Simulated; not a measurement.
**Step by step: formation energy of LaBr (R-3m) from the elements**

Consider the formation energy of LaBr (R-3m) from the elements. Reaction: Br (Cmce) + La (P6₃/mmc) → LaBr (R-3m). A negative value means that the right-hand side lies lower. The value is per atom of the solid.

LaBr (R-3m), 4 atoms in the cell; this is a cell whose start was taken from, or built on, an entry of a structure database, and that this text hasn't matched to a measured one; metallic (partly filled levels) with PBE. Conventional cell: a = 4.0372 Å, b = 4.0372 Å, c = 29.5818 Å, α = 90.00°, β = 90.00°, γ = 120.00°.

Method: PAW, neutral cells at 0 K with nuclei at rest, on structures from PBE+D3(BJ). The program runs with its default PAW set. Other levels take these structures. The lattices are those relaxed with PBE+D3(BJ), so at other levels the solids can be strained, which adds to the spread. The PAW files were made for PBE and serve at the other functionals too. Space groups of crystals are read within 0.01 Å. Spin-orbit coupling is left out.

Total energies of the cells in eV, at zero smearing width. They compare only within one column; the weights balance every element.

| cell | atoms | weight | r2SCAN+D4 | PBEsol |
|---|---|---|---|---|
| LaBr (R-3m) | 4 | +2 | -18120.98837 | -17800.18345 |
| Br (Cmce) | 4 | −1 | -11171.78427 | -10945.87440 |
| La (P6₃/mmc) | 4 | −1 | -25059.01167 | -24645.10355 |

r2SCAN+D4: 2 × (-18120.98837) − (-11171.78427) − (-25059.01167) = -11.181 eV; dividing by 8 atoms gives -1.40 eV/atom.

PBEsol: 2 × (-17800.18345) − (-10945.87440) − (-24645.10355) = -9.389 eV; dividing by 8 atoms gives -1.17 eV/atom.

What follows from the r2SCAN+D4 value: A formula unit of LaBr has 2 atoms, so it forms with -1.3976 × 2 = -2.795 eV, or -269.7 kJ/mol at 96.485 kJ/mol per eV.
